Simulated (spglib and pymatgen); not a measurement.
Space group P6₃/mmc (No. 194); a = b = 7.6073 Å, c = 4.7241 Å, α = β = 90.00°, γ = 120.00°

| atom | site | symmetry | x | y | z |
|---|---|---|---|---|---|
| Tl | 6h | mm2 | 0.1787 | 0.3575 | 0.2500 |
| As | 2d | -6m2 | 0.6667 | 0.3333 | 0.2500 |

The cell is strained by +3 % along [001]; perpendicular directions and fractional coordinates are kept.

Question: What space group results, and how do the sites split?

Answer: Hexagonal, point group 6/mmm (order 24, from 24), Pearson symbol hP8. Sites in one of the equivalent settings:

Space group P6₃/mmc (No. 194); a = 7.6073 Å, b = 7.6073 Å, c = 4.8659 Å, α = 90.00°, β = 90.00°, γ = 120.00°

| atom | site | symmetry | x | y | z |
|---|---|---|---|---|---|
| Tl | 6h | mm2 | 0.1787 | 0.3575 | 0.2500 |
| As | 2d | -6m2 | 0.6667 | 0.3333 | 0.2500 |

Structure: Materials Project mp-1187593, relaxed with DFT. Worked out with spglib and pymatgen to 0.01 Å.
